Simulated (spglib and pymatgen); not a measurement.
Space group Pnma (No. 62); a = 9.695 Å, b = 11.169 Å, c = 9.796 Å, α = β = γ = 90.00°

```tsv
atom	site	symmetry	x	y	z
K	4c	.m.	0.1287	0.7500	0.0847
K	8d	1	0.0589	0.0472	0.2920
Nb	4c	.m.	0.2871	0.2500	0.0138
Se	8d	1	0.1645	0.0721	0.9473
Se	4c	.m.	0.0145	0.2500	0.5873
Se	4c	.m.	0.3106	0.2500	0.2586
```

**Question.** Decompose the zone-centre vibrations into irreducible representations and say which are IR or Raman active.

**Answer.** Point group mmm, 32 atoms in the primitive cell, 96 modes. Γ = 14Ag + 10B1g + 14B2g + 10B3g + 10Au + 14B1u + 10B2u + 14B3u. Acoustic: B1u + B2u + B3u. IR active: 13B1u + 9B2u + 13B3u. Raman active: 14Ag + 10B1g + 14B2g + 10B3g. Silent: 10Au. (Labels as in phonopy's character tables, standard setting.)

Structure: Materials Project mp-17283, relaxed with DFT. By spglib and pymatgen, symprec 0.01 Å.
